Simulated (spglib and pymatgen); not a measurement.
Lu₂Al₃Fe structure problem

```cif
data_Al9Fe3Lu6
_chemical_formula_sum 'Lu6 Al9 Fe3'
_space_group_name_H-M_alt 'R-3m :H'
_space_group_IT_number 166
_space_group_name_Hall '-R 3 2"'
_cell_length_a 5.43551
_cell_length_b 5.43551
_cell_length_c 12.89203
_cell_angle_alpha 90.000
_cell_angle_beta 90.000
_cell_angle_gamma 120.000
loop_
_atom_site_label
_atom_site_type_symbol
_atom_site_symmetry_multiplicity
_atom_site_Wyckoff_symbol
_atom_site_fract_x
_atom_site_fract_y
_atom_site_fract_z
_atom_site_occupancy
Lu1 Lu 6 c 0.00000 0.00000 0.37371 1
Al1 Al 9 d 0.50000 0.50000 0.50000 1
Fe1 Fe 3 a 0.00000 0.00000 0.00000 1
```

Q: Which lines does a powder of this crystal give with neutron radiation (λ = 1.5401 Å)?

A: Simulated powder pattern, neutron, λ = 1.5401 Å (kinematic, ideal powder, no thermal factors, coherent scattering alone; the 30 strongest lines at most, above 1 %, up to 2θ = 90°):

| 2θ (°) | d (Å) | I/Imax (%) | hkl |
|---|---|---|---|
| 20.65 | 4.297 | 9.3 | (0003) |
| 23.37 | 3.802 | 8.0 | (0 1 -1 2) |
| 32.92 | 2.718 | 53 | (1 1 -2 0) |
| 33.66 | 2.659 | 8.6 | (1 0 -1 4) |
| 38.85 | 2.315 | 11 | (0 2 -2 1) |
| 39.18 | 2.297 | 100 | (1 1 -2 3) |
| 39.82 | 2.261 | 46 | (0 1 -1 5) |
| 40.77 | 2.211 | 33 | (2 0 -2 2) |
| 42.00 | 2.149 | 11 | (0006) |
| 52.59 | 1.738 | 4.4 | (2 0 -2 5) |
| 53.36 | 1.715 | 3.8 | (1 2 -3 2)+(1 0 -1 7) |
| 54.37 | 1.686 | 4.7 | (1 1 -2 6) |
| 58.78 | 1.569 | 19 | (3 0 -3 0) |
| 59.26 | 1.558 | 6.5 | (2 1 -3 4) |
| 60.67 | 1.525 | 18 | (0 1 -1 8) |
| 62.99 | 1.474 | 45 | (3 0 -3 3)+(0 3 -3 3) |
| 63.45 | 1.464 | 42 | (1 2 -3 5) |
| 64.13 | 1.450 | 5.5 | (0 2 -2 7) |
| 69.04 | 1.359 | 43 | (2 2 -4 0) |
| 70.78 | 1.330 | 42 | (2 0 -2 8) |
| 72.93 | 1.296 | 6.2 | (2 2 -4 3) |
| 74.84 | 1.267 | 3.8 | (3 0 -3 6)+(0 3 -3 6) |
| 79.04 | 1.210 | 4.4 | (1 3 -4 4) |
| 80.29 | 1.194 | 25 | (1 2 -3 8) |
| 82.15 | 1.172 | 3.6 | (4 0 -4 1) |
| 82.77 | 1.165 | 30 | (3 1 -4 5) |
| 83.39 | 1.158 | 11 | (0 4 -4 2) |
| 84.21 | 1.148 | 24 | (2 2 -4 6) |
| 85.23 | 1.137 | 17 | (0 1 -1 11) |
| 85.85 | 1.131 | 9.9 | (0 2 -2 10) |

The structure is the DFT-relaxed one (GGA, GGA+U or r2SCAN) of Materials Project entry mp-1222342. (spglib and pymatgen; tolerance 0.01 Å.)
